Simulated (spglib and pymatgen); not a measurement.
Simulated powder pattern, Cu Kα1, λ = 1.54056 Å (kinematic, ideal powder, no thermal factors, no anomalous dispersion; the 14 strongest lines at most, above 1 %, up to 2θ = 90°):

```
2θ (°)  I/Imax (%)
------  ----------
29.84           46
31.02           17
32.57           23
36.14           40
37.54           38
41.97           78
42.34          100
43.22           26
43.42           33
61.14           24
61.45           18
61.82           18
61.98           17
76.68           15
```

Problem. Which structure gives this pattern?
(A) Gd3MnB7, Cmcm (No. 63), a = 3.4483 Å, b = 15.9090 Å, c = 9.3708 Å, α = β = γ = 90.00°
(B) Ce2Mn17C2, C2/m (No. 12), a = 9.5083 Å, b = 8.6312 Å, c = 6.4258 Å, α = γ = 90.00°, β = 98.60°
(C) Gd2Mn17C3, R-3m, hexagonal axes (No. 166), a = b = 8.6030 Å, c = 12.4951 Å, α = β = 90.00°, γ = 120.00°
(D) GdMoC2, Pnma (No. 62), a = 5.7275 Å, b = 3.4434 Å, c = 10.8195 Å, α = β = γ = 90.00°

Solution. C, Gd2Mn17C3, R-3m, hexagonal axes (No. 166), a = b = 8.6030 Å, c = 12.4951 Å, α = β = 90.00°, γ = 120.00°

Other candidates: Ce2Mn17C2, DFT-relaxed, Materials Project mp-1227057; Gd3MnB7, DFT-relaxed, Materials Project mp-976437; GdMoC2, DFT-relaxed, Materials Project mp-1106263.

Coordinates from mp-1193010 of the Materials Project (computed, not measured). Worked out with spglib and pymatgen to 0.01 Å.
